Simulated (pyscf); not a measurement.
Thermochemistry of product channels of H₂Al–Cl (SMILES [AlH2][Cl]) + H• (SMILES [H]) on the doublet surface, in kcal/mol, from ωB97M-D3(BJ)/def2-TZVP energies (ideal gas, 1 atm, RRHO with modes under 100 cm⁻¹ raised to 100, one conformer, R ln 2 for rigid chiral ones). PySCF, gas phase, ωB97X-D3(BJ)/def2-SVP geometries.

```csv
products,ΔE,ΔH(298 K),ΔG(600 K),ΔG(900 K)
HCl (SMILES Cl) + AlH₂• (SMILES [AlH2]),?,+19.2,+14.7,+12.9
[HAl–Cl]• (SMILES [AlH][Cl]) + H₂ (SMILES [H][H]),-19.6,-18.0,-21.0,?
```

Task: Complete the blanks.

Result: 
- HCl (SMILES Cl) + AlH₂• (SMILES [AlH2]), ΔE: +17.4
- [HAl–Cl]• (SMILES [AlH][Cl]) + H₂ (SMILES [H][H]), ΔG(900 K): -22.2

These are energies of the channels, which say nothing of barriers.
